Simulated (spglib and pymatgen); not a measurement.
# La2MgSi2 in P4/mbm

```cif
data_La4Mg2Si4
_chemical_formula_sum 'La4 Mg2 Si4'
_space_group_name_H-M_alt 'P4/mbm'
_space_group_IT_number 127
_space_group_name_Hall '-P 4 2ab'
_cell_length_a 7.53489
_cell_length_b 7.53489
_cell_length_c 4.49019
_cell_angle_alpha 90.000
_cell_angle_beta 90.000
_cell_angle_gamma 90.000
loop_
_atom_site_label
_atom_site_type_symbol
_atom_site_symmetry_multiplicity
_atom_site_Wyckoff_symbol
_atom_site_fract_x
_atom_site_fract_y
_atom_site_fract_z
_atom_site_occupancy
La1 La 4 h 0.18031 0.31969 0.50000 1
Mg1 Mg 2 a 0.00000 0.00000 0.00000 1
Si1 Si 4 g 0.38742 0.11258 0.00000 1
```

**Question.** Describe the stacking of atomic layers parallel to (101) and the surface mesh of an ideal cut.

**Answer.** Surface mesh 7.535 Å × 8.771 Å, angle 90.0°, area 66.09 Å². The stacking repeats (up to a lateral shift) every 3.857 Å. Layers (atoms within 0.1 Å grouped), per mesh:

```csv
layer,height (Å),atoms,gap to next (Å)
1,0.00,La,0.26
2,0.26,Si,0.43
3,0.70,Mg,0.43
4,1.13,Si,0.26
5,1.39,La,0.54
6,1.93,La,0.26
7,2.19,Si,0.43
8,2.62,Mg,0.43
9,3.06,Si,0.26
10,3.32,La,0.54
```

Coordinates from mp-1205762 of the Materials Project (computed, not measured). Worked out with spglib and pymatgen to 0.01 Å.
